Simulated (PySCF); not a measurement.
Gas-phase reaction: 4 BCl3.NH3 = 2 BH2Cl + 2 BCl2NH2 + 2 NH2 + 3 Cl2

Energies from PySCF, thermal terms from the rigid-rotor harmonic-oscillator model, ideal gas at 1 bar. † marks an energy on the PBE0/def2-TZVP geometry and frequencies. CCSD(T) freezes the core. Open shells (unrestricted): NH2 (multiplicity 2); the rest are closed-shell singlets. Adducts (BCl3.NH3) have no counterpoise correction, and HF, PBE, BLYP, B3LYP and PBE0 lack dispersion. BCl3.NH3, BH2Cl, BCl2NH2: computed as isolated molecules; such fragments, hydroxides, amides, oligomers or adducts are transient or little studied in the gas. CCSD(T) isn't extrapolated to the basis-set limit; its ΔH°(298 K) is 1670.0 kJ in def2-SVP and 1579.4 kJ in def2-TZVPP. The harmonic model lacks anharmonicity and excited electronic states, which grow with temperature; levels with a mode under 35 cm⁻¹ are left out. Internal rotation in BCl3.NH3, BCl2NH2 is treated as a harmonic vibration of one conformer, which makes the entropy rough.

ΔH° and ΔS° at 298 K: BLYP/def2-TZVP† 1325 kJ, 791 J/K; CCSD(T)/def2-SVP† 1670 kJ, 791 J/K; CCSD(T)/def2-TZVPP† 1579 kJ, 791 J/K.

With the heat capacities included, give log10 K (1 bar) at 500, 1000, 1800, 2000, 2500 K from BLYP/def2-TZVP†, CCSD(T)/def2-SVP†, CCSD(T)/def2-TZVPP†.


```tsv
T (K)	BLYP/def2-TZVP†	CCSD(T)/def2-SVP†	CCSD(T)/def2-TZVPP†
500	-97.1	-133.2	-123.7
1000	-28.3	-46.3	-41.6
1800	1.6	-8.4	-5.8
2000	5.2	-3.8	-1.4
2500	11.7	4.5	6.4
```
